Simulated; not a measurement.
Checking a run of the unnamed code on ZnGeO3 (R-3, 10 atoms in the cell). The aim is a self-consistent single point with DFT, PBEsol, plane waves, default PAW files made with PBE.

Cell that was meant: a = 5.4005 Å, b = 5.4005 Å, c = 5.4005 Å, α = 54.69°, β = 54.69°, γ = 54.69°.

Part of the input:

Input for the unnamed code:
```yaml
# ZnGeO3
crystal:
  lattice:
    - [1.312775, 0.757931, 2.422646]
    - [-1.312775, 0.757931, 2.422646]
    - [0.000000, -1.515862, 2.422646]
  atoms:
    - { symbol: Zn, position: [0.355370, 0.355370, 0.355370] }
    - { symbol: Zn, position: [0.644630, 0.644630, 0.644630] }
    - { symbol: O, position: [0.221740, 0.562490, 0.950950] }
    - { symbol: O, position: [0.950950, 0.221740, 0.562490] }
    - { symbol: O, position: [0.562490, 0.950950, 0.221740] }
    - { symbol: O, position: [0.778260, 0.437510, 0.049050] }
    - { symbol: O, position: [0.049050, 0.778260, 0.437510] }
    - { symbol: O, position: [0.437510, 0.049050, 0.778260] }
    - { symbol: Ge, position: [0.146400, 0.146400, 0.146400] }
    - { symbol: Ge, position: [0.853600, 0.853600, 0.853600] }
kpoints:
  mp_grid: { grid: [6, 6, 6] }
hamiltonian:
```

Log, with long lists cut:

```
WARN basis.ecutwfc = 420 eV, the default
WARN dft: RAYON_NUM_THREADS=1 ignored (pool sized by the plan → 1); use --threads N
   [... lines left out ...]
PAW frozen core: Ge, regenerated for the run's functional, and the local potential with it
Initial density: superposition of atomic densities (neutral atoms: chi_scale 0, normalization atom), corrected by the library's trained network
Initial wavefunctions: pseudopotential atomic-orbital guess
Eigensolver: davidson
Functional: x = pbesol(κ = 0.804, μ = 0.12345679012345678), c = pbesol(β = 0.046)
SCF iter   1: F=—  HF=-17751.700552 eV  |F-HF|=—  |Δ(HF+E_count)|=         —  Δρ=3.11e0  dr2=8.48e2  ethr=1.77e-3  ⟨swp⟩=24.4  Hψ=25725  notcnv=0  defer=70
all-band conjugate gradients solve this SCF's bands
preconditioner: auto → none
SCF iter   2: F=—  HF=-17394.708891 eV  |F-HF|=—  |Δ(HF+E_count)|=    3.57e2  Δρ=7.68e-1  dr2=3.43e1  ethr=1.77e-3  ⟨swp⟩=23.9  Hψ=24384  notcnv=0  defer=154
   [... lines left out ...]
SCF iter   7: F=—  HF=-17380.091422 eV  |F-HF|=—  |Δ(HF+E_count)|=   9.94e-4  Δρ=1.15e-3  dr2=9.12e-5  ethr=3.24e-6  ⟨swp⟩=5.6  Hψ=6655  notcnv=0  defer=140
SCF iter   8: F=—  HF=-17380.091524 eV  |F-HF|=—  |Δ(HF+E_count)|=   1.02e-4  Δρ=2.02e-4  dr2=2.02e-6  ethr=1.04e-7  ⟨swp⟩=9.6  Hψ=11259  notcnv=1  defer=140
SCF iter   9: F=-17380.091537 eV  HF=-17380.091537 eV  |F-HF|=7.16e-8  |Δ(HF+E_count)|=   1.33e-5  Δρ=3.84e-5  dr2=6.40e-8  ethr=1.00e-12  ⟨swp⟩=27.4  Hψ=90167  notcnv=0
SCF 1 converged in 9 iterations: F = -17380.091537 eV  dr2 = 6.40e-8
Free energy (F): -17380.091537 eV
Internal energy: -17380.091522 eV  (E = F + TS)
E sigma→0 (E₀):  -17380.091529 eV
Entropy (-TS):   -0.000015 eV (-0.001 meV/atom)
Fermi energy:    99.160334 eV
--- Forces (eV/Å), atoms counted from 1 ---
  atom   1  Zn    -0.00000000     0.00000000    69.49323588
  atom   2  Zn     0.00000000    -0.00000000   -69.49323588
  atom   3  O     47.38947478    39.99468315    71.03710037
  atom   4  O    -58.33114902    21.04314745    71.03710037
  atom   5  O     10.94167424   -61.03783061    71.03710037
  atom   6  O    -47.38947478   -39.99468315   -71.03710037
  atom   7  O     58.33114902   -21.04314745   -71.03710037
   [... lines left out ...]
  atom  10  Ge    -0.00000000     0.00000000    18.92676780
--- Stress (GPa, compression-positive) ---
    19836.019930       0.000453      -0.000000
       -0.000453   19836.019930       0.000000
       -0.000000       0.000000   18458.131803
  P = ⅓ Tr σ = 19376.7239 GPa (193767.239 kbar)
  The stress holds the Pulay correction. Without it, at fixed plane waves, as pw.x and ABINIT print it: P = 19184.3700 GPa
```

Q: Is this run sound? If not, what is wrong?

A: The run is not sound. The fault is this: lattice multiplied by the bohr radius once too often. Bohr and ångström differ by a factor of 1.89; the cell that the program reads is then far too large or far too small. To fix it, give the lengths in the unit that the key or card expects. The run converged in 9 iterations without an error; against the sound input the free energy rises by 105 eV/atom, the pressure goes from 2.38 to 19380 GPa, the largest force goes from 1.119 to 94.30 eV/Å and the gap on the mesh goes from 2.277 to 0.867 eV.

The sound input it was made from differs as follows (other fixes are possible):
```diff
-    - [1.312775, 0.757931, 2.422646]
-    - [-1.312775, 0.757931, 2.422646]
-    - [0.000000, -1.515862, 2.422646]
+    - [2.480785, 1.432282, 4.578138]
+    - [-2.480785, 1.432282, 4.578138]
+    - [0.000000, -2.864564, 4.578138]
```

With that input, the run converged in 8 iterations: free energy E − TS (on the zero of these files) -18434.6869 eV; top of the valence band (on the code's own zero) 9.19 eV; gap on the k-point mesh 2.28 eV; pressure 2.38 GPa; largest force (vector length) 1.119 eV/Å (DFT, PBEsol, plane waves, default PAW files made with PBE).

On the sound input: the starting cell was generated: these elements placed on a structure prototype, without a prior relaxation; it need not be a known phase or ordering of this composition. Forces in this geometry exceed 1 eV/Å. The unnamed code's pressure includes its estimate of the finite-basis (Pulay) stress. Without the estimate this run gives 1.46 GPa.
